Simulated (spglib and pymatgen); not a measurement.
## BaGd2PtO5 in P4/mbm

Space group P4/mbm (No. 127); a = 6.689 Å, b = 6.689 Å, c = 5.963 Å, α = 90.00°, β = 90.00°, γ = 90.00°

```
atom  site  symmetry       x       y       z
----  ----  --------  ------  ------  ------
Ba      2a     4/m..  0.0000  0.0000  0.0000
Gd      4h      m.2m  0.1755  0.3245  0.5000
Pt      2d      m.mm  0.0000  0.5000  0.0000
O       2b     4/m..  0.5000  0.5000  0.5000
O       8k       ..m  0.3601  0.1399  0.2581
```

The cell is strained by -3 % along [010]; perpendicular directions and fractional coordinates are kept.

**Question.** Give the symmetry of the changed crystal and its independent sites.

**Answer.** Orthorhombic, point group mmm (order 8, from 16), Pearson symbol oP18. Geometry alone; nothing is said of energy. Sites in one of the equivalent settings:

Space group Pbam (No. 55); a = 6.4883 Å, b = 6.6890 Å, c = 5.9627 Å, α = β = γ = 90.00°

| atom | site | symmetry | x | y | z |
|---|---|---|---|---|---|
| Ba | 2a | ..2/m | 0.0000 | 0.0000 | 0.0000 |
| Gd | 4h | ..m | 0.3245 | 0.1755 | 0.5000 |
| Pt | 2c | ..2/m | 0.0000 | 0.5000 | 0.0000 |
| O | 2b | ..2/m | 0.5000 | 0.5000 | 0.5000 |
| O | 8i | 1 | 0.1399 | 0.3601 | 0.2581 |

The structure is the DFT-relaxed one (GGA, GGA+U or r2SCAN) of Materials Project entry mp-19750. By spglib and pymatgen, symprec 0.01 Å.
